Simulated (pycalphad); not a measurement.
An equivalent pycalphad script:

```python
from pycalphad import Database, equilibrium, calculate, variables as v
import numpy as np
db = Database('COST507.tdb')
comps = ['FE', 'MN', 'VA']
phases = ['BCC_A2', 'CBCC_A12', 'CUB_A13', 'FCC_A1', 'LIQUID']
eq = equilibrium(db, comps, phases, {v.X('MN'): 0.0033, v.T: np.arange(2050, 499, -40), v.P: 101325, v.N: 1}, output=['HM', 'SM'])
```

Source of the numbers: pycalphad with the COST 507 light-alloy database (1999); pressure 1 atm. The data set is of 1999 and partly superseded. Amounts are mole fractions of atoms. Diffusion is slow at the low end, where real alloys seldom reach equilibrium.

Results at three of the temperatures:

```
T = 1370.00 K, P = 101325 Pa, N = 1 mol of atoms
G = -70308 J/mol, H = 40997 J/mol, S = 81.24 J/(mol K)  (SER reference)
chemical potentials (J/mol): Fe -70063, Mn -144359
phase             fraction      x(Fe)      x(Mn)
FCC_A1              1.0000     0.9967     0.0033
```

```
T = 1170.00 K, P = 101325 Pa, N = 1 mol of atoms
G = -54597 J/mol, H = 34057 J/mol, S = 75.77 J/(mol K)  (SER reference)
chemical potentials (J/mol): Fe -54383, Mn -119003
phase             fraction      x(Fe)      x(Mn)
FCC_A1              1.0000     0.9967     0.0033
```

```
T = 530.00 K, P = 101325 Pa, N = 1 mol of atoms
G = -16455 J/mol, H = 6410 J/mol, S = 43.14 J/(mol K)  (SER reference)
chemical potentials (J/mol): Fe -16403, Mn -32208
phase             fraction      x(Fe)      x(Mn)
BCC_A2              1.0000     0.9967     0.0033
```

Changes of the phase set, refined by bisection:

```json
[
 {"T (°C)": "1536.2", "phases above": "liquid", "phases below": "bcc + liquid"},
 {"T (°C)": "1535.6", "phases above": "bcc + liquid", "phases below": "bcc"},
 {"T (°C)": "1401.8", "phases above": "bcc", "phases below": "bcc + fcc"},
 {"T (°C)": "1401.3", "phases above": "bcc + fcc", "phases below": "fcc"},
 {"T (°C)": "896.7", "phases above": "fcc", "phases below": "bcc + fcc"},
 {"T (°C)": "885.9", "phases above": "bcc + fcc", "phases below": "bcc"}
]
```

FCC_A1 is fcc; BCC_A2 is bcc.
